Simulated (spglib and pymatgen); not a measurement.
Here is the system:

```
YbSbPd
1.0
    7.32657     0.00000     0.00000
    0.00000     4.66510     0.00000
    0.00000     0.00000     7.96034
Yb Sb Pd
4 4 4
Direct
  0.49197   0.25000   0.79412
  0.50803   0.75000   0.20588
  0.00803   0.75000   0.29412
  0.99197   0.25000   0.70588
  0.30052   0.25000   0.40811
  0.69948   0.75000   0.59189
  0.19948   0.75000   0.90811
  0.80052   0.25000   0.09189
  0.30974   0.75000   0.58078
  0.69026   0.25000   0.41922
  0.19026   0.25000   0.08078
  0.80974   0.75000   0.91922
```

Q: Find the space group, the conventional cell and the occupied Wyckoff positions.

A: Orthorhombic, point group mmm, Pearson symbol oP12; the primitive cell holds 12 atoms. Sites, in one of the equivalent choices of origin:

Space group Pnma (No. 62); a = 7.327 Å, b = 4.665 Å, c = 7.960 Å, α = β = γ = 90.00°

```csv
atom,site,symmetry,x,y,z
Yb,4c,.m.,0.0080,0.7500,0.2941
Sb,4c,.m.,0.3005,0.2500,0.4081
Pd,4c,.m.,0.1903,0.2500,0.0808
```

Coordinates from mp-20540 of the Materials Project (computed, not measured). Worked out with spglib and pymatgen to 0.01 Å.
